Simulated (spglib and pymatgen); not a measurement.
**Ce$_{5}$AgSn$_{3}$ in P6₃/mcm**

Space group P6₃/mcm (No. 193); a = 9.543 Å, b = 9.543 Å, c = 6.563 Å, α = 90.00°, β = 90.00°, γ = 120.00°

| atom | site | symmetry | x | y | z |
|---|---|---|---|---|---|
| Ce | 6g | m2m | 0.2855 | 0.2855 | 0.7500 |
| Ce | 4d | 3.2 | 0.3333 | 0.6667 | 0.0000 |
| Ag | 2b | -3.m | 0.0000 | 0.0000 | 0.0000 |
| Sn | 6g | m2m | 0.3708 | 0.3708 | 0.2500 |

Decompose the zone-centre vibrations into irreducible representations and say which are IR or Raman active.

Point group 6/mmm, 18 atoms in the primitive cell, 54 modes. Γ = 2A1g + 3A2g + B1g + 2B2g + 3E1g + 5E2g + 4A2u + 4B1u + 2B2u + 6E1u + 4E2u. Acoustic: A2u + E1u. IR active: 3A2u + 5E1u. Raman active: 2A1g + 3E1g + 5E2g. Silent: 3A2g + B1g + 2B2g + 4B1u + 2B2u + 4E2u. (Labels as in phonopy's character tables, standard setting.)

Can this crystal be polar, piezoelectric or chiral, and how many independent tensor components has it?


```
Item                                                                                   Result
------------------------  -------------------------------------------------------------------
Point group                                                                             6/mmm
Centre of inversion                                                                       yes
Chiral (Sohncke) group                                                                     no
Spontaneous polarisation                                                            forbidden
Dielectric tensor                                       2 independent; non-zero ε11, ε22, ε33
Piezoelectric tensor                                                                 all zero
Elastic tensor            5 independent; non-zero C11, C12, C13, C22, C23, C33, C44, C55, C66
```

(Cartesian frame: a along x, b in the xy plane; Voigt indices.)

Coordinates from mp-1213880 of the Materials Project (computed, not measured). Analysis: spglib and pymatgen, 0.01 Å.
